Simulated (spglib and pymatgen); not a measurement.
Simulated powder pattern, Cu Kα, λ = 1.54184 Å (kinematic, ideal powder, no thermal factors, no anomalous dispersion; the 14 strongest lines at most, above 1 %, up to 2θ = 90°):

```tsv
2θ (°)	I/Imax (%)
28.63	100
28.69	33
33.20	54
47.62	28
47.70	29
56.52	15
56.55	31
56.61	15
59.28	13
69.69	9.1
76.95	13
79.35	12
79.46	11
88.79	9.1
```

Problem. Which structure gives this pattern?
A) Hf3TePb4O13, R3m, hexagonal axes (No. 160), a = b = 7.6381 Å, c = 18.6688 Å, α = β = 90.00°, γ = 120.00°
B) Zr3TePb4O13, R3m, hexagonal axes (No. 160), a = b = 7.6853 Å, c = 18.8491 Å, α = β = 90.00°, γ = 120.00°
C) Cu3TePbO8, Fdd2 (No. 43), a = 5.8011 Å, b = 9.7911 Å, c = 24.4404 Å, α = β = γ = 90.00°
D) Hf2Sb2Pb4O13, Imm2 (No. 44), a = 7.5946 Å, b = 7.6241 Å, c = 10.7550 Å, α = β = γ = 90.00°

Solution. A, Hf3TePb4O13, R3m, hexagonal axes (No. 160), a = b = 7.6381 Å, c = 18.6688 Å, α = β = 90.00°, γ = 120.00°

Other candidates: Cu3TePbO8, DFT-relaxed, Materials Project mp-1194267; Zr3TePb4O13, DFT-relaxed, Materials Project mp-1215669; Hf2Sb2Pb4O13, DFT-relaxed, Materials Project mp-1224490.

Coordinates from mp-1224517 of the Materials Project (computed, not measured). (spglib and pymatgen; tolerance 0.01 Å.)
